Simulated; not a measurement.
Molecule: Si2H4, charge -1, multiplicity 2. SMILES of the parent species: [SiH2]=[SiH2]

Atoms: Si1, Si2, H3, H4, H5, H6. Bonds: Si1-Si2, Si1-H3, Si1-H4, Si2-H5, Si2-H6.

Bond lengths (Å) and angles (degrees) optimised at HF/STO-3G with the program; HF/6-31G* with the program; PBE/6-31G* with the program, each started from the B3LYP-D3(BJ)/def2-TZVP structure of the last column. A row stands for all coordinates that are equal there. 6-31G* holds six Cartesian d functions. No wavenumbers were computed at HF/STO-3G, PBE/6-31G*, so these may be saddle points.

```csv
coordinate,HF/STO-3G,HF/6-31G*,PBE/6-31G*,B3LYP-D3(BJ)/def2-TZVP
Si1-Si2,2.281,2.367,2.350,2.343
Si1-H3,1.458,1.515,1.541,1.521
Si2-Si1-H3,103.1,106.4,105.3,105.3
H3-Si1-H4,94.7,99.2,98.0,99.1
```

Mean signed difference of all 5 bond lengths from B3LYP-D3(BJ)/def2-TZVP: HF/STO-3G -0.063 Å, HF/6-31G* 0.000 Å, PBE/6-31G* 0.017 Å.
